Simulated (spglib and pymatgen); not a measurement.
```yaml
crystal:
  lattice:
    - [5.87230, 0.00000, 0.00000]
    - [0.00000, 7.49794, 0.00000]
    - [0.00000, 0.00000, 4.94119]
  atoms:
    - { symbol: Ni, position: [0.00000, 0.00000, 0.00000] }
    - { symbol: Ni, position: [0.50000, 0.00000, 0.50000] }
    - { symbol: Ni, position: [0.50000, 0.50000, 0.50000] }
    - { symbol: Ni, position: [0.00000, 0.50000, 0.00000] }
    - { symbol: Se, position: [0.01810, 0.25000, 0.48021] }
    - { symbol: Se, position: [0.98190, 0.75000, 0.51979] }
    - { symbol: Se, position: [0.48190, 0.75000, 0.98021] }
    - { symbol: Se, position: [0.51810, 0.25000, 0.01979] }
    - { symbol: O, position: [0.18271, 0.42607, 0.36067] }
    - { symbol: O, position: [0.81729, 0.57393, 0.63933] }
    - { symbol: O, position: [0.31729, 0.57393, 0.86067] }
    - { symbol: O, position: [0.68271, 0.42607, 0.13933] }
    - { symbol: O, position: [0.68271, 0.07393, 0.13933] }
    - { symbol: O, position: [0.31729, 0.92607, 0.86067] }
    - { symbol: O, position: [0.81729, 0.92607, 0.63933] }
    - { symbol: O, position: [0.18271, 0.07393, 0.36067] }
    - { symbol: O, position: [0.07052, 0.25000, 0.82529] }
    - { symbol: O, position: [0.92948, 0.75000, 0.17471] }
    - { symbol: O, position: [0.42948, 0.75000, 0.32529] }
    - { symbol: O, position: [0.57052, 0.25000, 0.67471] }
```

Give the reciprocal lattice vectors (with 2π) and the volume of the Brillouin zone.

rows in 1/Å:
```
1.0700  0.0000  0.0000
0.0000  0.8380  0.0000
0.0000  0.0000  1.2716
```

Zone volume 1.140 Å⁻³.

How many irreducible k-points remain of a Γ-centred 8×6×10 mesh, with time reversal?

120 of 480.

The structure is the DFT-relaxed one (GGA, GGA+U or r2SCAN) of Materials Project entry mp-20460. Worked out with spglib and pymatgen to 0.01 Å.
